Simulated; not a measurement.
Here is the system:

```
CELL_PARAMETERS angstrom
      0.00000     2.53439     2.53439
      2.53439     0.00000     2.53439
      2.53439     2.53439     0.00000
ATOMIC_POSITIONS crystal
  Al 0.50000 0.50000 0.50000
  P  0.00000 0.00000 0.00000
```

### Question
Determine the space group and list the independent atoms.

### Answer
Cubic, point group m-3m, Pearson symbol cF8, rock salt structure; the primitive cell holds 2 atoms. Sites, in one of the equivalent choices of origin:

Space group Fm-3m (No. 225); a = b = c = 5.0688 Å, α = β = γ = 90.00°

```
atom  site  symmetry       x       y       z
----  ----  --------  ------  ------  ------
Al      4b      m-3m  0.5000  0.5000  0.5000
P       4a      m-3m  0.0000  0.0000  0.0000
```

Cell and atoms are relaxed ones (PBE, not spin-polarised, no dispersion term). This is a model phase: the elements were set into a structure type, and it need not exist. By spglib and pymatgen, symprec 0.01 Å.
